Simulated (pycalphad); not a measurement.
All values are pycalphad results on the COST 507 light-alloy database (1999) (1 atm), not direct measurements. The data set is of 1999 and partly superseded. Kinetics are ignored, which matters at the lower temperatures.

How does the equilibrium phase assembly of Al-0.3741Mg-2.003Cu (wt.%) change on cooling from 1100 K to 380 K?


```tsv
T (K)	phases above	phases below
926.4	LIQUID	FCC_A1 + LIQUID
877.0	FCC_A1 + LIQUID	FCC_A1
698.2	FCC_A1	ALCU_THETA + FCC_A1
536.4	ALCU_THETA + FCC_A1	ALCU_THETA + FCC_A1 + SPHASE
```
Changes were sought between steps of 40 K, so a narrower field can be missed.

Database names, with the compositions (at.%) that they take in these runs: ALCU_THETA: Al 67 Cu 33; SPHASE: Al 50 Mg 25 Cu 25. FCC_A1 is fcc.
